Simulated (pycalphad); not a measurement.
Phase fractions of Al-0.14Mg-9.71Cu (at.%)

CALPHAD calculation (pycalphad, COST 507 light-alloy database (1999)), 1 atm. These are 1990s assessments: newer ones move some temperatures and phases. Amounts are mole fractions of atoms. Kinetics are ignored, which matters at the lower temperatures.

```
T (K)  LIQUID  FCC_A1  ALCU_THETA  SPHASE
-----  ------  ------  ----------  ------
900     1.000       -           -       -
860     0.791   0.209           -       -
820     0.482   0.518           -       -
780         -   0.739       0.261       -
740         -   0.728       0.272       -
700         -   0.721       0.279       -
660         -   0.717       0.283       -
620         -   0.714       0.286       -
580         -   0.712       0.288       -
540         -   0.710       0.290       -
500         -   0.710       0.290       -
460         -   0.709       0.290   0.001
420         -   0.708       0.289   0.003
380         -   0.708       0.288   0.004
```

Database names, with the compositions (at.%) that they take in these runs: ALCU_THETA: Al 67 Cu 32; SPHASE: Al 50 Mg 25 Cu 25. FCC_A1 is fcc.
